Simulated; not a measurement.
Job for the program: R-CCSD(T)/aug-cc-pVDZ on CH3F (SMILES CF) with ghost functions, monomers drawn apart or pushed together.

Input for the program:
```yaml
crystal:
  periodic: [false, false, false]
  atoms:
    - {symbol: C, position_ang: [-0.30504169, -0.30713043, -0.56976511]}
    - {symbol: F, position_ang: [0.73225846, -0.82943824, 0.19929943]}
    - {symbol: H, position_ang: [0.12062336, 0.35548062, -1.32397518]}
    - {symbol: H, position_ang: [-0.83414113, -1.13267486, -1.04687369]}
    - {symbol: H, position_ang: [-0.97736968, 0.24623938, 0.08610074]}
basis:
  gaussian:
    orbitals: aug-cc-pVDZ
    ghost_atoms:
      - {symbol: As, position_ang: [-0.04018772, 0.39203891, 4.46825523]}
      - {symbol: H, position_ang: [0.23915052, -1.09903101, 4.59408166]}
      - {symbol: H, position_ang: [0.02316483, 0.59761535, 5.97978168]}
      - {symbol: H, position_ang: [1.43589469, 0.72154746, 4.29610155]}
magnetization: {spin_polarized: false}
correlation: {method: ccsd_t, electrons: outside_noble_gas}
scf: {lower_state_search: off}
```

Give the final energy of this run.

-139.4468 hartree (reference determinant -139.0574, T1 diagnostic 0.011).

How many basis functions does it have, and what does it roughly cost on one machine?

136 functions; around 13 core-seconds (rough).
